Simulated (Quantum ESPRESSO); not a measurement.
# H6C2SO2: which shell does photoemission see at 40.8 and 1486.7 eV? (PBE)

The valence band of H6C2SO2 mixes several shells. Work out by hand which one leads the spectrum's area at each photon energy.

Filled states come from the projected DOS of Quantum ESPRESSO 7.5 (PBE, plane waves); cross sections σ and asymmetry parameters β are those of free atoms in a Dirac–Hartree–Slater calculation. A shell's area is states × σ × angular factor, which is 1 + β·P₂(cos θ) for linear light, with θ = 0° from the polarisation and P₂ = 1.000.

**At 40.8 eV** (states counted from 21.6 eV below the zero; other shells add 8.2 to the products' sum of 130):

```
shell  filled states a cell  cross section (Mb an electron)     β  angular factor  product  share by hand (%)  share in the simulated spectrum (%)
 S 3s                  2.19                            0.21  2.00            3.00     1.38                  1                                    1
 O 2s                  7.14                           0.405  2.00            3.00     8.66                  7                                    6
 O 2p                 19.97                             1.6  1.32            2.32     74.2                 57                                   57
 C 2p                 14.27                           0.837  1.50            2.50     29.9                 23                                   23
 H 1s                  9.21                           0.289  2.00            3.00     7.98                  6                                    6
```

**At 1486.7 eV** (states counted from 21.6 eV below the zero; other shells add 0.0071 to the products' sum of 0.0359):

| shell | filled states a cell | cross section (Mb an electron) | β | angular factor | product | share by hand (%) | share in the simulated spectrum (%) |
| --- | --- | --- | --- | --- | --- | --- | --- |
| S 3s | 2.19 | 0.000984 | 2.00 | 3.00 | 0.00647 | 18 | 16 |
| O 2s | 7.14 | 0.000939 | 2.00 | 3.00 | 0.0201 | 56 | 56 |
| O 2p | 19.97 | 6.28e-05 | 0.51 | 1.51 | 0.0019 | 5 | 6 |
| C 2p | 14.27 | 9.78e-06 | 0.34 | 1.34 | 0.000187 | 1 | 1 |
| H 1s | 9.21 | 3.02e-06 | 2.00 | 3.00 | 8.35e-05 | 0 | 0 |

O 2p leads at 40.8 eV and O 2s at 1486.7 eV. Between the two energies σ of O 2p changes by a factor 3.9e-5 and that of O 2s by 0.0023, so their ratio moves 59-fold in favour of the second. The simulated spectrum uses the same rule on the energy-resolved DOS, so the two share columns agree within a few points.

Only crystals where the two columns agree within 4 points and the lead is clear are worked in this form. Free-atom cross sections ignore the solid's final states, no escape depth or background enters, and the count of states a shell hangs on the projection.

Measured cost of this study's runs, whether or not they are used above (PBE, H6C2SO2, 22 atoms, k-mesh 4×4×4, cutoff 544.2 eV), all on 4 MPI ranks of Arm Neoverse V2, shared host:

| program | run | wall time |
| --- | --- | --- |
| Quantum ESPRESSO's pw.x | SCF | 43 s |
| Quantum ESPRESSO's projwfc.x | projections | 2.6 s |

Each time is that of one step. Some steps read the files of earlier runs, which need not all be listed here.

[Logs are printed without paths, hosts, clocks, repeated set-up lines and the standing remarks that a program may print on its own settings, such as how far it seeks lower states.]
